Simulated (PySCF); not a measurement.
Gas-phase reaction: Sb4 + 4 C2H5 + 4 CH4 ⇌ 4 Sb(CH3)3

Computed with PySCF and rigid-rotor harmonic-oscillator thermochemistry at 1 bar. † marks an energy on the PBE0/def2-TZVP geometry and frequencies; other levels use their own. MP2 freezes the core. Open shells (unrestricted): C2H5 (multiplicity 2); the rest are closed-shell singlets. Sb: scalar-relativistic def2 core potential, no spin-orbit coupling. MP2 isn't extrapolated to the basis-set limit.

MP2/def2-SVP† gives ΔH°(298 K) = -167 kJ.

Problem. What do PBE/def2-SVP, MP2/def2-TZVPP†, PBE0/def2-TZVP give?

Solution. PBE/def2-SVP: -206 kJ; MP2/def2-TZVPP†: -294 kJ; PBE0/def2-TZVP: -230 kJ. For scale, ΔH°(298 K) is -167 kJ at this level, -349 kJ at ωB97M-V/def2-TZVP†, and runs from -425 to -7 kJ over the 16 levels computed.
